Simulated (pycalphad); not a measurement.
Source of the numbers: pycalphad with the COST 507 light-alloy database (1999); pressure 1 atm. These are 1990s assessments: newer ones move some temperatures and phases. Phase fractions are per mole of atoms.

### Question
Compare equilibrium and Scheil-Gulliver solidification of Al-1.99Zn-9.64Sn (at.%).

### Answer
Both start at the liquidus, 883 K. In full equilibrium the last liquid goes at 488 K (range 395 K), and at 475 K the alloy holds fcc + bct (Sn). With no diffusion in the solid (Scheil-Gulliver, steps of 2 K) the liquid lasts to an invariant point at 471 K (range 412 K), where the last 0.08 of it freezes; the solid then holds fcc 0.89, bct (Sn) 0.10, hcp (Zn) 0.01.

| last step ahead of the change, T (K) | liquid left there | liquid composition there (at.%) | solids forming below it |
|---|---|---|---|
| 883 | 1.00 | 2.0 Zn, 9.6 Sn | fcc |
| 478 | 0.11 | 10.1 Zn, 88.6 Sn | bct (Sn) + fcc |
| 471 | 0.08 | 13.4 Zn, 85.4 Sn | bct (Sn) + fcc + hcp (Zn) |
Solids once formed stay as they are in this model, so peritectic reactions do not proceed; the changes are located to one step.
